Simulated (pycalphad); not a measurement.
Computed with pycalphad from the COST 507 light-alloy database (1999), at 1 atm. The database dates from 1999; later assessments differ in places, in temperatures and in the compounds included.

Molar enthalpy of Al-1.76Zn-8.3Sn (at.%) in equilibrium (SER reference):

```tsv
T (°C)	H (kJ/mol)	phases
827	35.46	liquid
787	34.21	liquid
747	32.95	liquid
707	31.69	liquid
667	30.43	liquid
647	29.80	liquid
627	29.18	liquid
587	21.08	fcc + liquid
547	16.72	fcc + liquid
507	14.94	fcc + liquid
467	13.45	fcc + liquid
427	12.09	fcc + liquid
387	10.81	fcc + liquid
347	9.59	fcc + liquid
307	8.40	fcc + liquid
267	7.25	fcc + liquid
227	6.13	fcc + liquid
207	4.96	fcc + bct (Sn)
187	4.42	fcc + bct (Sn)
147	3.35	fcc + bct (Sn)
107	2.30	fcc + bct (Sn)
```

Cooling from 627 °C to 207 °C, across the freezing range, releases 24.2 kJ/mol, or 687 J/g. The slope is 31 J/(mol K) in the liquid and 27 J/(mol K) just below the solidus, where it includes any heat of precipitation. Liquidus 615 °C, solidus 216 °C. Changes were sought between steps of 20 K, so a narrower field can be missed.
